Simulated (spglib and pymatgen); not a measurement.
```
CELL_PARAMETERS angstrom
      6.43575     0.00000     0.00000
      0.00000     7.41528     0.00000
     -0.02567     0.00000     7.44584
ATOMIC_POSITIONS crystal
  V  0.74290 0.72060 0.16670
  V  0.25710 0.27940 0.83330
  V  0.25710 0.22060 0.33330
  V  0.74290 0.77940 0.66670
  Co 0.00000 0.00000 0.00000
  Co 0.00000 0.50000 0.50000
  P  0.74860 0.12110 0.37280
  P  0.25140 0.87890 0.62720
  P  0.25140 0.62110 0.12720
  P  0.74860 0.37890 0.87280
  O  0.06040 0.75100 0.12180
  O  0.93960 0.24900 0.87820
  O  0.93960 0.25100 0.37820
  O  0.06040 0.74900 0.62180
  O  0.44400 0.75800 0.64720
  O  0.55600 0.24200 0.35280
  O  0.55600 0.25800 0.85280
  O  0.44400 0.74200 0.14720
  O  0.25990 0.50910 0.95440
  O  0.74010 0.49090 0.04560
  O  0.74010 0.00910 0.54560
  O  0.25990 0.99090 0.45440
  O  0.77660 0.50630 0.70760
  O  0.22340 0.49370 0.29240
  O  0.22340 0.00630 0.79240
  O  0.77660 0.99370 0.20760
  O  0.77030 0.66240 0.38890
  O  0.22970 0.33760 0.61110
  O  0.22970 0.16240 0.11110
  O  0.77030 0.83760 0.88890
```

Problem. Reduce this cell to its standard setting and name the space group.

Solution. Monoclinic, point group 2/m, Pearson symbol mP30; the primitive cell holds 30 atoms. Sites, in one of the equivalent choices of origin:

Space group P2₁/c (No. 14); a = 6.4357 Å, b = 7.4153 Å, c = 7.4459 Å, α = 90.00°, β = 90.20°, γ = 90.00°

```csv
atom,site,symmetry,x,y,z
V,4e,1,0.2571,0.2206,0.3333
Co,2a,-1,0.0000,0.0000,0.0000
P,4e,1,0.2514,0.6211,0.1272
O,4e,1,0.0604,0.7510,0.1218
O,4e,1,0.5560,0.2420,0.3528
O,4e,1,0.7401,0.4909,0.0456
O,4e,1,0.2234,0.4937,0.2924
O,4e,1,0.2297,0.1624,0.1111
```

Structure: Materials Project mp-18729, relaxed with DFT. (spglib and pymatgen; tolerance 0.01 Å.)
